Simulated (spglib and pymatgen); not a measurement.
```cif
data_Dy8Fe12Si20
_chemical_formula_sum 'Dy8 Fe12 Si20'
_space_group_name_H-M_alt 'P4/mnc'
_space_group_IT_number 128
_space_group_name_Hall '-P 4 2n'
_cell_length_a 10.29351
_cell_length_b 10.29351
_cell_length_c 5.44705
_cell_angle_alpha 90.000
_cell_angle_beta 90.000
_cell_angle_gamma 90.000
loop_
_atom_site_label
_atom_site_type_symbol
_atom_site_symmetry_multiplicity
_atom_site_Wyckoff_symbol
_atom_site_fract_x
_atom_site_fract_y
_atom_site_fract_z
_atom_site_occupancy
Dy1 Dy 8 h 0.26329 0.43068 0.00000 1
Fe1 Fe 8 h 0.14492 0.12336 0.00000 1
Fe2 Fe 4 d 0.00000 0.50000 0.25000 1
Si1 Si 4 e 0.00000 0.00000 0.22828 1
Si2 Si 8 g 0.32237 0.17763 0.25000 1
Si3 Si 8 h 0.02048 0.32056 0.00000 1
```

Problem. Decompose the zone-centre vibrations into irreducible representations and say which are IR or Raman active.

Solution. Point group 4/mmm, 40 atoms in the primitive cell, 120 modes. Γ = 8A1g + 10A2g + 9B1g + 7B2g + 13Eg + 5A1u + 7A2u + 6B1u + 4B2u + 19Eu. Acoustic: A2u + Eu. IR active: 6A2u + 18Eu. Raman active: 8A1g + 9B1g + 7B2g + 13Eg. Silent: 10A2g + 5A1u + 6B1u + 4B2u. (Labels as in phonopy's character tables, standard setting.)

Structure: Materials Project mp-669393, relaxed with DFT. By spglib and pymatgen, symprec 0.01 Å.
